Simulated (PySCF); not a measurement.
Gas-phase reaction: 4 SnH3F = SnF2 + 3 SnH4 + 2 F

Method: PySCF energies plus ideal-gas RRHO corrections (1 bar). † marks an energy on the PBE0/def2-TZVP geometry and frequencies. CCSD(T) freezes the core. Open shells (unrestricted): F (multiplicity 2, electronic degeneracy 6); the rest are closed-shell singlets. Spin-orbit splitting is ignored; it lowers the true energy and changes the entropy of F. B3LYP is the form with VWN-RPA correlation. Sn: scalar-relativistic def2 core potential, no spin-orbit coupling. SnH3F: computed as isolated molecules; such fragments, hydroxides, amides, oligomers or adducts are transient or little studied in the gas. CCSD(T) isn't extrapolated to the basis-set limit; its ΔH°(298 K) is 655.9 kJ in def2-SVP and 702.4 kJ in def2-TZVPP. The harmonic model lacks anharmonicity and excited electronic states, which grow with temperature; levels with a mode under 35 cm⁻¹ are left out.

ΔH° and ΔS° at 298 K: B3LYP/def2-TZVP† 695 kJ, 230 J/K; CCSD(T)/def2-SVP† 656 kJ, 230 J/K; M06-2X/def2-TZVP† 773 kJ, 230 J/K.

Problem. With the heat capacities included, give log10 K (1 bar) at 1200, 1400, 1600, 1800, 2000 K from B3LYP/def2-TZVP†, CCSD(T)/def2-SVP†, M06-2X/def2-TZVP†.

Solution. 
```csv
T (K),B3LYP/def2-TZVP†,CCSD(T)/def2-SVP†,M06-2X/def2-TZVP†
1200,-18.2,-16.5,-21.6
1400,-13.9,-12.5,-16.8
1600,-10.7,-9.4,-13.3
1800,-8.2,-7.1,-10.5
2000,-6.2,-5.2,-8.3
```
